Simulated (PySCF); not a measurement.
Gas-phase reaction: 2 CHF₂ + 2 CH₂CHF ⇌ 2 C₃H₄ (propyne) + 3 F₂

Method: PySCF energies plus ideal-gas RRHO corrections (1 bar). † marks an energy on the PBE0/def2-TZVP geometry and frequencies; other levels use their own. 6-31G* has spherical d functions here. Open shells (unrestricted): CHF₂ (multiplicity 2); the rest are closed-shell singlets. B3LYP is the form with VWN-RPA correlation. CHF₂: computed as isolated molecules; such fragments, hydroxides, amides, oligomers or adducts are transient or little studied in the gas.

```csv
level,"ΔH°(298 K), kJ"
B3LYP/6-31G*,1171
HF/6-31G*,1386
PBE/def2-TZVP†,___
r2SCAN/def2-TZVP†,___
LDA/def2-TZVP†,1231
```

### Question
What belongs in the gaps?

### Answer

- PBE/def2-TZVP†, ΔH°(298 K), kJ: 1142
- r2SCAN/def2-TZVP†, ΔH°(298 K), kJ: 1218
